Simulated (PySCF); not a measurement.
Gas-phase reaction: 2 GeCl4 + 3 H2 = Ge2H6 + 4 Cl2

Computed with PySCF and rigid-rotor harmonic-oscillator thermochemistry at 1 bar. † marks an energy on the PBE0/def2-TZVP geometry and frequencies. MP2 and CCSD(T) freeze the core. All species are closed-shell singlets. Ge: all electrons, no relativistic terms. MP2 isn't extrapolated to the basis-set limit; its ΔH°(298 K) is 1286.3 kJ in def2-SVP and 1257.7 kJ in def2-TZVPP. CCSD(T) isn't extrapolated to the basis-set limit; its ΔH°(298 K) is 1199.3 kJ in def2-SVP and 1173.5 kJ in def2-TZVPP. The harmonic model lacks anharmonicity and excited electronic states, which grow with temperature; levels with a mode under 35 cm⁻¹ are left out. Internal rotation in Ge2H6 is treated as a harmonic vibration of one conformer, which makes the entropy rough.

ΔH° and ΔS° at 298 K: BLYP/def2-TZVP† 1053 kJ, 102 J/K; CCSD(T)/def2-SVP† 1199 kJ, 102 J/K; CCSD(T)/def2-TZVPP† 1174 kJ, 102 J/K; MP2/def2-SVP† 1286 kJ, 102 J/K; PBE0/def2-SVP† 1182 kJ, 102 J/K; LDA/def2-TZVP† 1083 kJ, 102 J/K.

### Question
With the heat capacities included, give log10 K (1 bar) at 500, 1200, 1400, 1600, 2000 K from BLYP/def2-TZVP†, CCSD(T)/def2-SVP†, CCSD(T)/def2-TZVPP†, MP2/def2-SVP†, PBE0/def2-SVP†, LDA/def2-TZVP†.

### Answer
```tsv
T (K)	BLYP/def2-TZVP†	CCSD(T)/def2-SVP†	CCSD(T)/def2-TZVPP†	MP2/def2-SVP†	PBE0/def2-SVP†	LDA/def2-TZVP†
500	-105.0	-120.3	-117.6	-129.4	-118.5	-108.1
1200	-41.8	-48.1	-47.0	-51.9	-47.4	-43.1
1400	-35.3	-40.8	-39.8	-44.1	-40.2	-36.5
1600	-30.5	-35.3	-34.5	-38.1	-34.7	-31.5
2000	-23.8	-27.6	-26.9	-29.9	-27.1	-24.5
```
